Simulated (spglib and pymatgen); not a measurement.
## HfNi₃ in P6₃/mmc

Space group P6₃/mmc (No. 194); a = b = 5.266 Å, c = 4.291 Å, α = β = 90.00°, γ = 120.00°

```tsv
atom	site	symmetry	x	y	z
Hf	2d	-6m2	0.6667	0.3333	0.2500
Ni	6h	mm2	0.1572	0.3143	0.2500
```

Question: Describe the stacking of atomic layers parallel to (101) and the surface mesh of an ideal cut.

Answer: Surface mesh 5.266 Å × 6.793 Å, angle 112.8°, area 32.98 Å². The stacking repeats (up to a lateral shift) every 3.125 Å. Layers (atoms within 0.1 Å grouped), per mesh:

```tsv
layer	height (Å)	atoms	gap to next (Å)
1	0.03	Hf Ni	0.46
2	0.49	Ni Hf	1.04
3	1.53	Ni2	0.58
4	2.11	Ni2	1.04
```

The structure is the DFT-relaxed one (GGA, GGA+U or r2SCAN) of Materials Project entry mp-1184730. (spglib and pymatgen; tolerance 0.01 Å.)
